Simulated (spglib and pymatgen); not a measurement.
# Dy2C(NO)2 in P-3m1

Space group P-3m1 (No. 164); a = 3.737 Å, b = 3.737 Å, c = 8.201 Å, α = 90.00°, β = 90.00°, γ = 120.00°

| atom | site | symmetry | x | y | z |
|---|---|---|---|---|---|
| Dy | 2d | 3m. | 0.6667 | 0.3333 | 0.1771 |
| C | 1b | -3m. | 0.0000 | 0.0000 | 0.5000 |
| N | 2c | 3m. | 0.0000 | 0.0000 | 0.3493 |
| O | 2d | 3m. | 0.3333 | 0.6667 | 0.1028 |

Generate every atomic position in the conventional cell.

7 atoms, in fractional coordinates:

```csv
atom,x,y,z
Dy,0.3333,0.6667,0.8229
Dy,0.6667,0.3333,0.1771
C,0.0000,0.0000,0.5000
N,0.0000,0.0000,0.3493
N,0.0000,0.0000,0.6507
O,0.3333,0.6667,0.1028
O,0.6667,0.3333,0.8972
```

Coordinates from mp-13038 of the Materials Project (computed, not measured). (spglib and pymatgen; tolerance 0.01 Å.)
